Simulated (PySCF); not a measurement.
Gas-phase reaction: 6 CH3I + C3H3 (propargyl) → 3 I2 + 3 C3H7 (n-propyl)

Energies from PySCF, thermal terms from the rigid-rotor harmonic-oscillator model, ideal gas at 1 bar. † marks an energy on the PBE0/def2-TZVP geometry and frequencies; other levels use their own. CCSD(T) freezes the core. Open shells (unrestricted): C3H3 (propargyl) (multiplicity 2), C3H7 (n-propyl) (multiplicity 2); the rest are closed-shell singlets. B3LYP is the form with VWN-RPA correlation. I: scalar-relativistic def2 core potential, no spin-orbit coupling. No R ln 2 is added for the mirror-image form of C3H7 (n-propyl). CCSD(T) isn't extrapolated to the basis-set limit. The harmonic model lacks anharmonicity and excited electronic states, which grow with temperature; levels with a mode under 35 cm⁻¹ are left out. Internal rotation in C3H7 (n-propyl) is treated as a harmonic vibration of one conformer, which makes the entropy rough. Warning, large T1 diagnostic: C3H3 (propargyl) (CCSD(T)/def2-SVP†). Warning, spin contamination: C3H3 (propargyl) (CCSD(T)/def2-SVP†).

```tsv
level	ΔE electronic, kJ	ΔH°(298 K), kJ	ΔS°(298 K), J/K	ΔG°(1200 K), kJ
B3LYP/def2-TZVP†	43	55	-130	200
CCSD(T)/def2-SVP†	3	16	-130	161
PBE/def2-SVP	8	21	-135	173
r2SCAN/def2-TZVP†	8	20	-130	165
ωB97X-V/def2-TZVP†	28	41	-130	186
```
ΔH° is lowest at CCSD(T)/def2-SVP† and highest at B3LYP/def2-TZVP†. No reference value is set beside these.
